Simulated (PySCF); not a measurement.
Gas-phase reaction: ZnH2 + N2H2 → Zn + 2 NH2

Method: PySCF energies (xtb for GFN2) plus ideal-gas RRHO corrections (1 bar). † marks an energy on the PBE0/def2-TZVP geometry and frequencies; other levels use their own. Open shells (unrestricted): NH2 (multiplicity 2); the rest are closed-shell singlets. GFN2 has no spin-polarisation term. Zn: all electrons, no relativistic terms. ZnH2: computed as isolated molecules; such fragments, hydroxides, amides, oligomers or adducts are transient or little studied in the gas.

GFN2-xTB gives ΔH°(298 K) = 457 kJ.

Q: What do HF/def2-TZVP†, PBE0/def2-TZVP, BLYP/def2-TZVP† give?

A: HF/def2-TZVP†: -20 kJ; PBE0/def2-TZVP: 141 kJ; BLYP/def2-TZVP†: 137 kJ. For scale, ΔH°(298 K) is 457 kJ at this level, 167 kJ at ωB97M-V/def2-TZVP†, and runs from -20 to 457 kJ over the 20 levels computed († marks an energy on the PBE0/def2-TZVP geometry).
